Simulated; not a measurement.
# Gaps and decay in ZnSe/BeTe stacks, part 2 of 7

Wanted: band edges and complex bands along the stacking of ZnSe/BeTe. The crystals are ZnSe zinc blende(001) and BeTe zinc blende(001), on a common net of side 4.059 Å (+0.0 % and +1.4 % against typed lattice constants near PBE's). Layer spacings come from each crystal relaxed along the normal on that net, and the joins take bond lengths estimated from both crystals. The stacks are then relaxed. The first steps treat the bulk crystals alone.

PBE DFT, plane waves, PAW files (the session's first sound run).

So far, gap on path (eV): step 3 (the bulk crystal and its band edges, strain 0, crystal ZnSe …) 1.14.

## Step 4: Relaxing along the normal, strain 0.0141, crystal BeTe zinc blende(001)

System of this step: BeTe. It takes space group I-4m2 (No. 119, tetragonal). The conventional cell has a = 4.059 Å, b = 4.059 Å, c = 5.604 Å, α = 90.00°, β = 90.00°, γ = 90.00°. Be has 4 Te at 2.47 Å nearest. Nearest to Te lie 4 Be at 2.47 Å. Farther neighbours and most contacts between anions are not listed.

The crystal is held to the common net and relaxed along the normal.

input.yaml reads:

```yaml
crystal:
  lattice:
    - [4.058792924, 0.0, 0.0]
    - [0.0, 4.058792924, 0.0]
    - [0.0, 0.0, 5.604]
  atoms:
    - { symbol: Be, position: [0.0, 0.0, 0.0] }
    - { symbol: Te, position: [0.5, 0.0, 0.25] }
    - { symbol: Be, position: [0.5, 0.5, 0.5] }
    - { symbol: Te, position: [0.0, 0.5, 0.75] }
kpoints:
  mp_grid: { grid: [6, 6, 4] }
scf:
  occupations: { method: fixed }
  max_iter: 120
hamiltonian:
  xc: pbe
output: {}
relax:
  f_tol: 0.01
  max_steps: 40
  cell: { fix: [a, b, angles] }
```

The run is started by

```
> dft run input.yaml --threads 8 --pin off --max-ram 20480MiB --backend cpu --events-out ev --progress --plain --runs-dir out
```

Numbers of over 12 decimals in the logs are rounded to 6 here.

The log of the run:

```text
[...]
Crystal: 4 atoms, lattice volume = 92.319 Å³
Basis set: ecut = 420 eV, 1835 PW (Γ), exchange–correlation on 60×60×80 points (8 copies of the dense FFT grid, shifted against one another)
Bands: 22, of which v1, the nominal top of the filled ones, is band 18 counted from 1 (17 counted from 0)
Symmetry: 16 space group operations
[...]
k-points: 30 of 144 (time reversal used)
[...]
SCF iter   1: F=—  HF=-14146.877495 eV  |F-HF|=—  |Δ(HF+E_count)|=         —  Δρ=5.70e-4  dr2=4.23e-4  ethr=1.77e-3  ⟨swp⟩=5.6  Hψ=2895  notcnv=0  defer=50
[...]
SCF iter   6: F=-14146.876794 eV  HF=-14146.876794 eV  |F-HF|=2.74e-8  |Δ(HF+E_count)|=   1.04e-7  Δρ=5.30e-6  dr2=4.57e-8  ethr=2.78e-10  ⟨swp⟩=3.0  Hψ=2761  notcnv=0
SCF 1 converged in 6 iterations: F = -14146.876794 eV  dr2 = 4.57e-8
[...]
relax step   1: F+E_penalty+E_count = -14146.87679376 eV  Δ(F+E_penalty+E_count) = +0.000e0 eV  max|allowed force component| = 2.814e-17 eV/Å  Δτ_max = 0.0000 Å  P = -0.873 GPa  Ω = 92.319 Å³  fix = [a, b, alpha, beta, gamma]  reactions: a -1.307, b -1.307 GPa  (6 SCF iters, dr2 threshold 1.00e-7 eV, accepted)
[...]
SCF iter   1: F=—  HF=-14146.876912 eV  |F-HF|=—  |Δ(HF+E_count)|=         —  Δρ=5.52e-6  dr2=4.89e-8  ethr=6.14e-7  ⟨swp⟩=2.8  Hψ=4486  notcnv=0  defer=57
eigensolver tolerance schedule: the retry pair's looser diagonalisation over-reported the residual by 4516.60 of it (diagonalisation noise at 8.48 of the residual, at the tolerance the schedule requests for it); recorded, not acted on — ethr = c·dr2/N_el stays at c = 1.0e-1
[...]
SCF iter   2: F=—  HF=-14146.876794 eV  |F-HF|=—  |Δ(HF+E_count)|=   1.18e-4  Δρ=2.33e-6  dr2=8.54e-9  ethr=1.36e-10  ⟨swp⟩=3.0  Hψ=1379  notcnv=0  defer=49
[...]
SCF iter   5: F=-14146.876794 eV  HF=-14146.876794 eV  |F-HF|=9.09e-12  |Δ(HF+E_count)|=  7.46e-11  Δρ=7.43e-8  dr2=5.84e-12  ethr=1.00e-12  ⟨swp⟩=4.4  Hψ=2120  notcnv=0
SCF 2 converged in 5 iterations: F = -14146.876794 eV  dr2 = 5.84e-12
relax step   2: F+E_penalty+E_count = -14146.87679378 eV  Δ(F+E_penalty+E_count) = -1.968e-8 eV  max|allowed force component| = 2.082e-17 eV/Å  Δτ_max = 0.0000 Å  P = -0.874 GPa  Ω = 92.319 Å³  fix = [a, b, alpha, beta, gamma]  reactions: a -1.307, b -1.307 GPa  stress off target by 6.99e-3 GPa on what of the cell is left free  SCF on the basis re-selected at this cell (its energy is not comparable with the rows above)  (5 SCF iters)
basis re-selected at this cell: Δ(F+E_penalty+E_count) = -1.968e-8 eV, ΔP = -0.000 GPa vs the last step (what re-selecting the basis moved, of the pressure what is left beyond the Pulay correction that the steps carried, after the strain that the cell walked since its last selection, with what the two solves' SCF thresholds leave and, on support functions, any second-order correction that the steps lacked; it is no m [...]
SCF converged after 5 iterations
Free energy (F): -14146.876794 eV
[...]
Internal energy: -14146.876794 eV  (E = F + TS)
E sigma→0 (E₀):  -14146.876794 eV
Fermi energy:    7.053782 eV
[...]
--- Stress (GPa, compression-positive) ---
       -1.307068       0.000000      -0.000000
        0.000000      -1.307068       0.000000
       -0.000000       0.000000      -0.006986
  P = ⅓ Tr σ = -0.8737 GPa (-8.737 kbar)
--- Relaxed structure (1 steps of the walk, 1 accepted, 1 SCFs on fresh bases) ---
[...]
cell:  # Å, volume = 92.3192 Å³
    - [4.058792924, 0.0, 0.0]
    - [0.0, 4.058792924, 0.0]
    - [0.0, 0.0, 5.604]
  atoms:
    - { symbol: Be, position: [0.0, 0.0, 0.0] }
    - { symbol: Te, position: [0.5, 0.0, 0.250000] }
    - { symbol: Be, position: [0.5, 0.5, 0.500000] }
    - { symbol: Te, position: [0.0, 0.5, 0.750000] }
```

The job ended after 2.6 s (8 threads of Arm Neoverse N1, shared host; peak memory 0.41 GiB).

Little changed from the start: no atom moved by 0.005 Å and no cell edge by 0.1 %.

Numbers from this step:

```yaml
free_energy: -14146.8768 eV
fermi_energy: 7.054 eV
pressure: -0.8737 GPa
```

## Step 5: The bulk crystal and its band edges, strain 0.0141, crystal BeTe zinc blende(001)

The band edges of the next crystal.

input.yaml, the sections that differ from step 4:

```yaml
kpoints:
  mp_grid: { grid: [6, 6, 6] }
  band_path: { path: [VBM, CBM], npoints: 24 }
output:
  eigenvalues: true
checkpoint:
  write: BeTe.run
  compress: false
  write_wavefunctions: false
# crystal, scf, hamiltonian: as in step 4
# relax: removed
```

The log of the run:

```text
[...]
Crystal: 4 atoms, lattice volume = 92.319 Å³
Basis set: ecut = 420 eV, 1835 PW (Γ)
Bands: 22, of which v1, the nominal top of the filled ones, is band 18 counted from 1 (17 counted from 0)
Symmetry: 16 space group operations
[...]
k-points: 40 of 216 (time reversal used)
[...]
SCF iter   1: F=—  HF=-14146.877521 eV  |F-HF|=—  |Δ(HF+E_count)|=         —  Δρ=5.56e-4  dr2=3.94e-4  ethr=1.77e-3  ⟨swp⟩=5.6  Hψ=3867  notcnv=0  defer=70
[...]
SCF iter   6: F=-14146.876990 eV  HF=-14146.876990 eV  |F-HF|=2.17e-8  |Δ(HF+E_count)|=   7.28e-8  Δρ=4.74e-6  dr2=3.62e-8  ethr=2.78e-10  ⟨swp⟩=5.8  Hψ=3804  notcnv=0
SCF 1 converged in 6 iterations: F = -14146.876990 eV  dr2 = 3.62e-8
[...]
SCF converged after 6 iterations
Free energy (F): -14146.876990 eV
[...]
Internal energy: -14146.876990 eV  (E = F + TS)
E sigma→0 (E₀):  -14146.876990 eV
Fermi energy:    7.053738 eV
[...]
--- Band table (eV; the first three rows and the last of 40) ---
  k-point 0: bands = [... 14 lower, 4.3518, 6.9333, 6.9333, 7.0537, 8.9386, 9.5670, 10.5566, 10.5969]
  k-point 1: bands = [... 14 lower, 4.4622, 6.4870, 6.6146, 6.6146, 9.0033, 9.7985, 10.3952, 11.0897]
  k-point 2: bands = [... 14 lower, 4.7870, 5.3772, 5.9590, 5.9590, 9.2111, 9.9881, 10.4484, 11.8369]
  k-point 39: bands = [... 14 lower, 3.4689, 3.4689, 3.9182, 3.9182, 12.4301, 12.4301, 12.6510, 12.6510]
```

Elapsed: 6.5 s, on 8 threads; peak memory 0.41 GiB; 46 s of CPU time.

Numbers from this step:

```yaml
free_energy: -14146.8770 eV
gap_on_the_k_mesh: 1.885 eV
gap_on_path: 1.885 eV, by band count; negative where bands overlap
```

Levels at VBM (eV): -4.93, -2.70, -2.70, -0.12, -0.12, 0.00, 1.88, 2.51, 3.50, 3.54.

The searched edges give 1.88 eV, as on the mesh.

## Step 6: Relaxation, stack ZnSe 2 / BeTe 2, atomic layers of each crystal 2×2

System of this step: ZnSe (2) / BeTe (2). The cell holds 4 atoms: 1 Se, 1 Zn, 1 Te and 1 Be. Its edges and angles: a = 4.059 Å, b = 4.059 Å, c = 5.586 Å, α = 90.0°, β = 90.0°, γ = 90.0°. Regions: 0: ZnSe, 2 atoms (1 Se and 1 Zn); 1: BeTe, 2 atoms (1 Te and 1 Be). The structure's axis is c.

The stack is relaxed at a fixed cell, since the spacings at the joins were only estimated. The total length stays as laid.

input.yaml reads:

```yaml
crystal:
  lattice:
    - [4.058792924, 0.0, 0.0]
    - [0.0, 4.058792924, 0.0]
    - [0.0, 0.0, 5.5864126313]
  atoms:
    - { symbol: Se, position: [0.5, 0.0, 0.0] }
    - { symbol: Zn, position: [0.5, 0.5, 0.2561136281] }
    - { symbol: Te, position: [0.0, 0.5, 0.573416369] }
    - { symbol: Be, position: [0.0, 0.0, 0.824203429] }
kpoints:
  mp_grid: { grid: [6, 6, 4] }
scf:
  occupations: { method: fixed }
  max_iter: 120
hamiltonian:
  xc: pbe
output:
  eigenvalues: false
  forces: true
relax:
  f_tol: 0.02
  max_steps: 40
```

The log of the run:

```text
settings of this run that can trade accuracy for cost: output.eigenvalues: false. Do not mix this run's numbers with those of runs without the same settings; the input reference describes each key
[...]
Crystal: 4 atoms, lattice volume = 92.029 Å³
Basis set: ecut = 420 eV, 1835 PW (Γ), exchange–correlation on 60×60×80 points (8 copies of the dense FFT grid, shifted against one another)
Bands: 28, of which v1, the nominal top of the filled ones, is band 23 counted from 1 (22 counted from 0)
Symmetry: 4 space group operations
[...]
k-points: 48 of 144 (time reversal used)
[...]
SCF iter   1: F=—  HF=-15862.826834 eV  |F-HF|=—  |Δ(HF+E_count)|=         —  Δρ=1.00e-3  dr2=1.62e-3  ethr=1.77e-3  ⟨swp⟩=5.1  Hψ=5365  notcnv=0  defer=137
[...]
SCF iter   6: F=-15862.826577 eV  HF=-15862.826577 eV  |F-HF|=2.74e-7  |Δ(HF+E_count)|=   1.30e-6  Δρ=3.01e-5  dr2=1.63e-6  ethr=1.44e-8  ⟨swp⟩=3.0  Hψ=5067  notcnv=0
SCF 1 converged in 6 iterations: F = -15862.826577 eV  dr2 = 1.63e-6
[...]
relax step   1: F+E_penalty+E_count = -15862.82657689 eV  Δ(F+E_penalty+E_count) = +0.000e0 eV  max|allowed force component| = 8.015e-1 eV/Å  Δτ_max = 0.0000 Å  (6 SCF iters, dr2 threshold 1.00e-5 eV, accepted)
[...]
SCF iter   6: F=-15862.895184 eV  HF=-15862.895182 eV  |F-HF|=2.02e-6  |Δ(HF+E_count)|=   7.30e-8  Δρ=6.45e-5  dr2=6.62e-6  ethr=8.01e-8  ⟨swp⟩=4.9  Hψ=4890  notcnv=0
SCF 2 converged in 6 iterations: F = -15862.895184 eV  dr2 = 6.62e-6
relax step   2: F+E_penalty+E_count = -15862.89518400 eV  Δ(F+E_penalty+E_count) = -6.861e-2 eV  max|allowed force component| = 6.983e-1 eV/Å  Δτ_max = 0.1174 Å  (6 SCF iters, dr2 threshold 4.02e-5 eV, accepted)
SCF iter   1: F=—  HF=-15862.931202 eV  |F-HF|=—  |Δ(HF+E_count)|=         —  Δρ=3.66e-3  dr2=7.83e-3  ethr=1.46e-4  ⟨swp⟩=4.4  Hψ=3593  notcnv=0  defer=95
[...]
SCF iter   5: F=-15862.928811 eV  HF=-15862.928810 eV  |F-HF|=7.50e-7  |Δ(HF+E_count)|=   6.14e-6  Δρ=6.99e-5  dr2=5.43e-6  ethr=6.63e-8  ⟨swp⟩=4.3  Hψ=4423  notcnv=0
SCF 3 converged in 5 iterations: F = -15862.928811 eV  dr2 = 5.43e-6
relax step   3: F+E_penalty+E_count = -15862.92881075 eV  Δ(F+E_penalty+E_count) = -3.363e-2 eV  max|allowed force component| = 1.377e-1 eV/Å  Δτ_max = 0.0581 Å  (5 SCF iters, dr2 threshold 3.05e-5 eV, accepted)
[...]
relax step   4: F+E_penalty+E_count = -15862.93014294 eV  Δ(F+E_penalty+E_count) = -1.332e-3 eV  max|allowed force component| = 3.458e-2 eV/Å  Δτ_max = 0.0180 Å  (5 SCF iters, dr2 threshold 1.18e-6 eV, accepted)
SCF iter   1: F=—  HF=-15862.930319 eV  |F-HF|=—  |Δ(HF+E_count)|=         —  Δρ=2.97e-4  dr2=3.86e-5  ethr=1.15e-6  ⟨swp⟩=3.1  Hψ=2892  notcnv=0  defer=95
[...]
SCF iter   5: F=-15862.930283 eV  HF=-15862.930283 eV  |F-HF|=1.21e-8  |Δ(HF+E_count)|=   9.05e-8  Δρ=4.64e-6  dr2=2.10e-8  ethr=2.17e-10  ⟨swp⟩=3.0  Hψ=5408  notcnv=0
SCF 5 converged in 5 iterations: F = -15862.930283 eV  dr2 = 2.10e-8
relax step   5: F+E_penalty+E_count = -15862.93028256 eV  Δ(F+E_penalty+E_count) = -1.396e-4 eV  max|allowed force component| = 6.396e-4 eV/Å  Δτ_max = 0.0037 Å  (5 SCF iters, accepted)
SCF converged after 5 iterations
Free energy (F): -15862.930283 eV
[...]
Internal energy: -15862.930283 eV  (E = F + TS)
E sigma→0 (E₀):  -15862.930283 eV
Fermi energy:    7.061989 eV
[...]
--- Forces (eV/Å), atoms counted from 1 ---
  atom   1  Se     0.00000000     0.00000000    -0.00042794
  atom   2  Zn     0.00000000     0.00000000     0.00064578
  atom   3  Te     0.00000000     0.00000000     0.00017994
  atom   4  Be     0.00000000     0.00000000    -0.00037292
  max |Σ_I F_I| component: 2.49e-5 eV/Å
--- Relaxed structure (5 steps of the walk, 5 accepted, 0 SCFs on fresh bases) ---
  F+E_penalty+E_count = -15862.93028256 eV   max|allowed force component| = 6.396e-4 eV/Å
  atoms:
    - { symbol: Se, position: [0.5, 0.0, 0.013679] }
    - { symbol: Zn, position: [0.5, 0.5, 0.269189] }
    - { symbol: Te, position: [0.0, 0.5, 0.563765] }
    - { symbol: Be, position: [0.0, 0.0, 0.807100] }
[...]
```

Wall time 11 s (8 threads); peak memory 0.51 GiB.

The steps of the relaxation:

| step | energy less that of the first step (eV) | largest force component (eV/Å) |
| --- | --- | --- |
| 1 | 0.0000 | 0.8015 |
| 2 | -0.0686 | 0.6983 |
| 3 | -0.1022 | 0.1377 |
| 4 | -0.1036 | 0.0346 |
| 5 | -0.1037 | 0.0006 |

Forces are held to the 4 operations that the run works with; a distortion that breaks them can't arise in this run.

The atoms that moved most (Å):

| atom | dx | dy | dz | length |
| --- | --- | --- | --- | --- |
| Be4 | 0.000 | 0.000 | -0.096 | 0.096 |
| Se1 | 0.000 | 0.000 | 0.076 | 0.076 |
| Zn2 | 0.000 | 0.000 | 0.073 | 0.073 |
| Te3 | 0.000 | 0.000 | -0.054 | 0.054 |

The relaxed structure:

```cif
data_structure
_symmetry_space_group_name_H-M 'P 1'
_symmetry_Int_Tables_number 1
_cell_length_a 4.0588
_cell_length_b 4.0588
_cell_length_c 5.5864
_cell_angle_alpha 90.000
_cell_angle_beta 90.000
_cell_angle_gamma 90.000
_cell_volume 92.03
loop_
_atom_site_label
_atom_site_type_symbol
_atom_site_fract_x
_atom_site_fract_y
_atom_site_fract_z
_atom_site_occupancy
Se1 Se 0.50000 0.00000 0.01368 1
Zn2 Zn 0.50000 0.50000 0.26919 1
Te3 Te 0.00000 0.50000 0.56376 1
Be4 Be 0.00000 0.00000 0.80710 1
```

Numbers from this step:

* free energy: -15862.9303 eV
* Fermi energy: 7.062 eV

The largest force component on a free atom ends at 6.4e-4 eV/Å.

## Step 7: Band edges of the superlattice, atomic layers of each crystal 2×2, k-mesh 6×6×4

The band edges of this cell are searched, off the mesh as well. The next step's energy window follows from its gap.

input.yaml reads:

```yaml
crystal:
  lattice:
    - [4.058792924, 0.0, 0.0]
    - [0.0, 4.058792924, 0.0]
    - [0.0, 0.0, 5.5864126313]
  atoms:
    - { symbol: Se, position: [0.5, 0.0, 0.0136792397] }
    - { symbol: Zn, position: [0.5, 0.5, 0.2691894255] }
    - { symbol: Te, position: [0.0, 0.5, 0.5637648404] }
    - { symbol: Be, position: [0.0, 0.0, 0.8070999205] }
kpoints:
  mp_grid: { grid: [6, 6, 4] }
  band_path: { path: [VBM, CBM], npoints: 24 }
scf:
  occupations: { method: fixed }
  max_iter: 120
hamiltonian:
  xc: pbe
output:
  eigenvalues: true
  write_potential: true
  write_density: true
  volumetric_format: npy
  elf: true
```

The log of the run:

```text
[...]
Crystal: 4 atoms, lattice volume = 92.029 Å³
Basis set: ecut = 420 eV, 1835 PW (Γ)
Bands: 28, of which v1, the nominal top of the filled ones, is band 23 counted from 1 (22 counted from 0)
Symmetry: 4 space group operations
[...]
k-points: 48 of 144 (time reversal used)
[...]
SCF iter   1: F=—  HF=-15862.930628 eV  |F-HF|=—  |Δ(HF+E_count)|=         —  Δρ=8.65e-4  dr2=1.28e-3  ethr=1.77e-3  ⟨swp⟩=5.3  Hψ=5367  notcnv=0  defer=135
[...]
SCF iter   8: F=-15862.930340 eV  HF=-15862.930340 eV  |F-HF|=2.81e-9  |Δ(HF+E_count)|=   1.08e-7  Δρ=2.70e-6  dr2=1.41e-8  ethr=2.17e-10  ⟨swp⟩=8.8  Hψ=5174  notcnv=0
SCF 1 converged in 8 iterations: F = -15862.930340 eV  dr2 = 1.41e-8
[...]
SCF converged after 8 iterations
Free energy (F): -15862.930340 eV
[...]
Internal energy: -15862.930340 eV  (E = F + TS)
E sigma→0 (E₀):  -15862.930340 eV
Fermi energy:    7.061973 eV
[...]
--- Band table (eV; the first three rows and the last of 48) ---
  k-point 0: bands = [... 19 lower, 4.3174, 6.6880, 6.8225, 7.0620, 8.6053, 9.6412, 9.9382, 11.5703, ... 1 higher]
  k-point 1: bands = [... 19 lower, 4.5564, 5.6032, 6.3292, 6.6435, 9.1166, 10.1498, 10.5659, 11.2152, ... 1 higher]
  k-point 2: bands = [... 19 lower, 4.4161, 4.9925, 5.6812, 6.2236, 9.4990, 10.2389, 11.1268, 11.5332, ... 1 higher]
  k-point 47: bands = [... 19 lower, 3.5444, 3.8694, 3.8981, 4.1166, 12.1011, 12.1073, 12.7210, 13.0327, ... 1 higher]
```

Elapsed: 13 s, on 8 threads; peak memory 0.51 GiB; 96 s of CPU time.

This step gave:

| Property | Result |
| --- | --- |
| gap on the k-mesh | 1.543 eV |
| gap on path | 1.543 eV, by band count; negative where bands overlap |

Levels at VBM (eV): -6.81, -6.76, -6.71, -6.64, -6.57, -5.00, -3.07, -2.74, -0.37, -0.24, 0.00, 1.54, 2.58, 2.88, 4.51, 4.53.

Valence density in the ca plane at fractional y = 0.000, with atoms of Se and Be within 0.2 Å of it. It is the smooth field of the valence electrons, not physical close to the nuclei.

Ten steps, logarithmic in the rise over the least value, from '_' (0 e/Å³) to '@' (33 e/Å³), each cell a mean:
```
______________________________
..______________________......
::::..__________________....::
**++::..________________..::++
@@##--..________________..--##
%%**--..________________..--##
==--..__________________..::--
....____________________......
__________________________....
______________________________
```
Columns run along c (5.6 Å), rows up along a (4.1 Å). Atoms in or near the plane, at fractional coordinates: Se at (0.01, 0.50), Be at (0.81, 0.00).

Electrostatic potential energy in the ca plane at fractional y = 0.000, with atoms of Se and Be within 0.2 Å of it. With pseudopotentials it is smooth inside the atoms' cores, unlike the true potential.

Ten even steps from '0' (-25 eV) to '9' (11 eV), each cell a mean:
```
899999999851016
899999999986568
568999999998875
435899999999844
753799999999736
654899999999745
346999999999864
789999999988777
899999999973247
899999999850006
```
Columns run along c (5.6 Å; values clipped at the 3rd and 97th percentile), rows up along a (4.1 Å). Atoms in or near the plane, at fractional coordinates: Se at (0.01, 0.50), Be at (0.81, 0.00).

ELF in the ca plane at fractional y = 0.000, with atoms of Se and Be within 0.2 Å of it. It is the smooth field of the valence electrons, not physical close to the nuclei.

Values, 10 rows by 15 columns, each cell a mean:
```
0.38 0.21 0.09 0.03 0.01 0.02 0.03 0.09 0.19 0.30 0.23 0.05 0.03 0.21 0.45
0.73 0.56 0.36 0.16 0.04 0.02 0.03 0.06 0.12 0.19 0.20 0.20 0.44 0.78 0.83
0.79 0.72 0.63 0.43 0.16 0.04 0.02 0.03 0.05 0.09 0.15 0.35 0.71 0.86 0.85
0.57 0.67 0.74 0.64 0.35 0.09 0.02 0.01 0.02 0.03 0.12 0.43 0.75 0.82 0.72
0.16 0.45 0.75 0.72 0.46 0.14 0.03 0.01 0.01 0.02 0.13 0.48 0.74 0.77 0.44
0.32 0.54 0.75 0.70 0.43 0.12 0.02 0.01 0.01 0.02 0.12 0.46 0.75 0.79 0.56
0.73 0.73 0.70 0.56 0.26 0.06 0.02 0.02 0.03 0.05 0.13 0.39 0.74 0.85 0.82
0.78 0.67 0.52 0.30 0.09 0.02 0.02 0.04 0.08 0.13 0.17 0.30 0.63 0.86 0.86
0.59 0.40 0.21 0.08 0.02 0.02 0.03 0.07 0.16 0.25 0.22 0.11 0.20 0.54 0.71
0.25 0.12 0.05 0.02 0.01 0.02 0.04 0.09 0.21 0.32 0.23 0.03 0.00 0.06 0.26
```
Columns run along c (5.6 Å), rows up along a (4.1 Å). Atoms in or near the plane, at fractional coordinates: Se at (0.01, 0.50), Be at (0.81, 0.00).

The searched edges give 1.54 eV, as on the mesh.

(Continued in part 3 of 7.)

[Logs are printed without paths, hosts, clocks, repeated set-up lines and the standing remarks that a program may print on its own settings, such as how far it seeks lower states.]

[Hosts, paths, dates, database ids (printed as entryN), source tags and the programs' standing remarks are cut or masked in the printed files.]
